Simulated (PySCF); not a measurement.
C₂H₆As, doublet, geometry from GFN2-xTB, with bond 7-3 at 1.3 times its length. Base run: SVWN5/STO-3G (PySCF).

The PySCF input:
```python
from pyscf import gto, scf, dft

mol = gto.M(
    atom='''
C     1.431657   -0.266627    0.835625
As    0.015498    0.119706   -0.485915
C    -1.483067   -0.130453    0.776206
H     1.314540   -1.270792    1.242075
H     2.417162   -0.195106    0.381065
H     1.385752    0.438154    1.665350
H    -1.474751   -1.443370    1.307864
H    -2.438314    0.031738    0.282082
H    -1.405458    0.568558    1.608449
''',
    basis='sto-3g',
    charge=0,
    spin=1,
    verbose=4,
)

mf = dft.UKS(mol)
mf.xc = 'lda,vwn'
mf.kernel()
```

The base run was repeated with changes; each row names its change, and settings that it needs were set with it.

```tsv
change	ΔE vs base (µEh)	SCF cycles	<S^2>
base	0.0	10	0.751
diis_space = 2	0.0	33	0.751
conv_tol = 1e-6	0.0	8	0.751
level_shift = 0.5 (with mf.max_cycle = 100)	0.0	28	0.751
init_guess = atom	0.0	9	0.751
solver = newton	0.0	-	0.751
init_guess = huckel	0.0	11	0.751
diis = off; damp = 0.3 (with mf.diis_start_cycle = 200; with mf.max_cycle = 150)	0.0	115	0.751
conv_tol = 1e-11	0.0	12	0.751
diis_space = 4	0.0	11	0.751
damp = 0.5; diis_start_cycle = 5	0.0	11	0.751
diis_space = 20	0.0	10	0.751
conv_tol_grad = 1e-3	0.0	10	0.751
```

Open shells are given as the SCF converged; they aren't shown to be the lowest states, and a large step between rows can be another state.
